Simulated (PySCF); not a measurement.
Gas-phase reaction: H₃SiGeH₃ + H + 5 SiHCl₂ ⇌ GeH₃Cl + 3 H₃SiSiCl₃

Method: PySCF energies plus ideal-gas RRHO corrections (1 bar). † marks an energy on the PBE0/def2-TZVP geometry and frequencies; other levels use their own. MP2 freezes the core. 6-31G* has spherical d functions here. Open shells (unrestricted): H (multiplicity 2), SiHCl₂ (multiplicity 2); the rest are closed-shell singlets. B3LYP is the form with VWN-RPA correlation. Ge: all electrons, no relativistic terms. SiHCl₂, H₃SiSiCl₃: computed as isolated molecules; such fragments, hydroxides, amides, oligomers or adducts are transient or little studied in the gas. MP2 isn't extrapolated to the basis-set limit.

MP2/def2-TZVPP† gives ΔH°(298 K) = -992 kJ.

Task: What do B3LYP/6-31G*, ωB97X-V/def2-TZVP†, r2SCAN/def2-TZVP† give?

Result: B3LYP/6-31G*: -920 kJ; ωB97X-V/def2-TZVP†: -1018 kJ; r2SCAN/def2-TZVP†: -918 kJ. For scale, ΔH°(298 K) is -992 kJ at this level, -1011 kJ at ωB97M-V/def2-TZVP†, and runs from -1042 to -730 kJ over the 19 levels computed.
